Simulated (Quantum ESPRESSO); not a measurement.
```yaml
crystal:
  lattice:
    - [0.00000, 4.64627, 4.64627]
    - [4.64627, 0.00000, 4.64627]
    - [4.64627, 4.64627, 0.00000]
  atoms:
    - { symbol: Rb, position: [0.75000, 0.75000, 0.75000] }
    - { symbol: Rb, position: [0.25000, 0.25000, 0.25000] }
    - { symbol: Rb, position: [0.50000, 0.50000, 0.50000] }
    - { symbol: As, position: [0.00000, 0.00000, 0.00000] }
    - { symbol: F, position: [0.77976, 0.22024, 0.22024] }
    - { symbol: F, position: [0.22024, 0.77976, 0.77976] }
    - { symbol: F, position: [0.22024, 0.77976, 0.22024] }
    - { symbol: F, position: [0.77976, 0.22024, 0.77976] }
    - { symbol: F, position: [0.22024, 0.22024, 0.77976] }
    - { symbol: F, position: [0.77976, 0.77976, 0.22024] }
```
The geometry is a computed Materials Project entry, not a measured one. It is Rb3AsF6 in Fm-3m; whether this form has been observed was not checked. Stability against distortions was not tested. Forces on the atoms reach 0.13 eV/Å at this level.

With PBE (a modified build of Quantum ESPRESSO; gradients by PAW reconstruction on its ground state; JTH PAW datasets, 22.5 Ha):

```tsv
quantity	PBE
Vzz F (a.u.)	0.628
```

Cores are frozen. Against all-electron runs on small test molecules, this scheme's |Vzz| missed by −6 to +4 % (−29 % in KF) on F.

Task: What does the LDA, on its own JTH datasets and the same geometry, give?

Result: 
```csv
quantity,LDA,LDA − PBE
Vzz F (a.u.),0.614,-0.014
```

As single numbers, gradients under 0.02 a.u. lie near what cutoff and mesh leave (some 0.003 a.u. in our sweeps).
